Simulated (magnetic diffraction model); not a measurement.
# YbMg3 below its ordering temperature

Space group Fm-3m (no. 225), a = 7.3280 Å.

```
site  atom    x    y    z
  4a    Yb    0    0    0
  8c    Mg  1/4  1/4  3/4
  4b    Mg  1/2    0    0
```

The compound is invented for this exercise: a known structure type with other elements, its cell scaled to their sizes and not relaxed.

Only Yb is taken to order (form factors of Yb3+); orders and moment sizes are assumed, and not adapted to the symmetry. Radiation: neutrons of λ = 4.2 Å, 8° to 80°; isotropic B of 0.35 Å² (Yb) and 0.77 Å² (Mg). Simulated constant-wavelength pattern: nuclear and magnetic terms add, the magnetic one as |2.695 fm × Σ f S⊥ exp(2πi Q·r) exp(−B s²)|², summed over all Q at one angle with the factor 1/(sin²θ cos θ). For collinear order S is the moment m, which repeats by lattice and centring translations R with the sign exp(−2πi k·R). Free-ion form factors, Sears's scattering lengths of 1992, no absorption; a label names one of the reflections at its angle. The strongest nuclear line in the range is 100, and lines under 0.2 are left out.

Above the ordering temperature:

```
2θ (°)    index      I
 59.52  (1 1 1)  100.0
 69.94  (2 0 0)   59.6
```

Below it (cell unchanged):

| 2θ (°) | I |
| --- | --- |
| 59.52 | 201.7 |
| 69.94 | 118.2 |

**Question.** Find the propagation vector, then choose among these models:
A. collinear moments along [100], 3.4 μB on Yb
B. collinear moments along [010], 3.4 μB on Yb
C. collinear moments along [101], 3.4 μB on Yb

No line moves, and magnetic intensity falls on nuclear lines such as the one at 59.52°, so the magnetic cell equals the chemical primitive cell: k = 0.

Magnetic intensity, observed (below minus above) and for each model:

| 2θ (°) | index | observed | A | B | C |
| --- | --- | --- | --- | --- | --- |
| 59.52 | (1 1 1) | 101.7 | 101.7 | 101.7 | 101.7 |
| 69.94 | (2 0 0) | 58.6 | 58.6 | 58.6 | 58.6 |

Models A, B and C match alike on every line, so these data can't choose among them (such ties are often domains of one structure): a powder sees only the angle between collinear moments and the unique axis of a uniaxial spin configuration, and no direction at all where the configuration is cubic.

The structure used: k = (0 0 0), collinear moments along [010], 3.4 μB on Yb.

[Logs are printed without paths, hosts, clocks, repeated set-up lines and the standing remarks that a program may print on its own settings, such as how far it seeks lower states.]
